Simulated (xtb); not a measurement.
F3Si, charge +1, singlet, at a GFN2-xTB geometry (a state made from the parent by changing its charge), atoms displaced at random by about 0.02 Å a coordinate. Base run: xtb with GFN1-xTB.

xtb was given this input:
```
$ xtb mol.xyz --gfn 1 --chrg 1 --opt --json

# file mol.xyz
4

F      1.51610924    -0.01298711     0.03819843
Si     0.02292288    -0.01029262     0.01042562
F     -0.76811100     1.34933724     0.03151993
F     -0.76774806    -1.32110375    -0.06068581
```

Variants of this job, named by their change:

| change | ΔE vs base (kcal/mol) | optimiser steps |
|---|---|---|
| base | 0.000 | 7 |
| opt level = extreme | 0.000 | 11 |
| opt level = loose | 0.012 | 4 |
| opt level = vtight | 0.000 | 9 |
| opt level = sloppy | 0.012 | 4 |
| opt level = lax | 0.012 | 4 |
| opt level = tight | 0.000 | 8 |
| opt level = crude | 0.012 | 4 |
| alpb = ch2cl2 | [?] | 8 |
| alpb = ether | [?] | 7 |

Problem. Some entries are withheld; supply them.

Solution. 
- alpb = ch2cl2, ΔE vs base (kcal/mol): -46.13
- alpb = ether, ΔE vs base (kcal/mol): -36.38
